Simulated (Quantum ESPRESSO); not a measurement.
Rb$_{3}$AlF$_{6}$, space group Fm-3m (No. 225):

```
CELL_PARAMETERS angstrom
      0.00000     4.42231     4.42231
      4.42231     0.00000     4.42231
      4.42231     4.42231     0.00000
ATOMIC_POSITIONS crystal
  Rb 0.75000 0.75000 0.75000
  Rb 0.25000 0.25000 0.25000
  Rb 0.50000 0.50000 0.50000
  Al 0.00000 0.00000 0.00000
  F  0.79516 0.20484 0.20484
  F  0.20484 0.79516 0.79516
  F  0.20484 0.79516 0.20484
  F  0.79516 0.20484 0.79516
  F  0.20484 0.20484 0.79516
  F  0.79516 0.79516 0.20484
```
Geometry: a computed entry of the Materials Project; it was not checked against measured cells. It is Rb3AlF6 in Fm-3m; whether this form has been observed was not checked. Stability against distortions was not tested. Forces on the atoms reach 0.30 eV/Å at this level.

| site | Wyckoff letter | site symmetry |
|---|---|---|
| Rb1 | c | -43m |
| Rb2 | b | m-3m |
| Al | a | m-3m |
| F | e | 4mm |

Cores are frozen. Against all-electron runs on small test molecules, this scheme's |Vzz| missed by −6 to +4 % (−29 % in KF) on F.

**Question.** Where does symmetry force the field gradient to vanish or to be axial, and what does PBE PAW (JTH datasets; density from pw.x of a modified build of Quantum ESPRESSO, gradients reconstructed from it by a script) give?

**Answer.** 
| site | by symmetry | Vzz (a.u.) | η_Q |
|---|---|---|---|
| Rb1 | vanishes (cubic site) | 0 | – |
| Rb2 | vanishes (cubic site) | 0 | – |
| Al | vanishes (cubic site) | 0 | – |
| F | axial, η = 0 (an axis of order 3 or more) | 0.530 | 0.00 |
